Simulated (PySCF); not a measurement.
Gas-phase reaction: SiO + 2 Si2H5 + 4 O = 5 H2SiO

Method: PySCF energies plus ideal-gas RRHO corrections (1 bar). † marks an energy on the PBE0/def2-TZVP geometry and frequencies; other levels use their own. MP2 and CCSD(T) freeze the core. 6-31G* has spherical d functions here. Open shells (unrestricted): Si2H5 (multiplicity 2), O (multiplicity 3); the rest are closed-shell singlets. Spin-orbit splitting is ignored; it lowers the true energy and changes the entropy of O. B3LYP is the form with VWN-RPA correlation. Si2H5, H2SiO: computed as isolated molecules; such fragments, hydroxides, amides, oligomers or adducts are transient or little studied in the gas. MP2 isn't extrapolated to the basis-set limit. CCSD(T) isn't extrapolated to the basis-set limit. Warning, large T1 diagnostic: H2SiO, SiO (CCSD(T)/def2-SVP†, CCSD(T)/def2-TZVPP†).

| level | ΔH°(298 K), kJ |
|---|---|
| B3LYP/6-31G* | -1693 |
| B3LYP/def2-TZVP† | [?] |
| CCSD(T)/def2-SVP† | [?] |
| CCSD(T)/def2-TZVPP† | -1752 |
| HF/6-31G* | -698 |
| M06-2X/def2-TZVP† | -1809 |
| MP2/def2-TZVPP† | [?] |
| PBE0/def2-TZVP | -1726 |
| r2SCAN/def2-TZVP† | -1804 |
| ωB97M-V/def2-TZVP† | [?] |
| ωB97X-V/def2-TZVP† | -1796 |

Question: Complete the blanks.

Answer: 
- B3LYP/def2-TZVP†, ΔH°(298 K), kJ: -1813
- CCSD(T)/def2-SVP†, ΔH°(298 K), kJ: -1539
- MP2/def2-TZVPP†, ΔH°(298 K), kJ: -1958
- ωB97M-V/def2-TZVP†, ΔH°(298 K), kJ: -1829
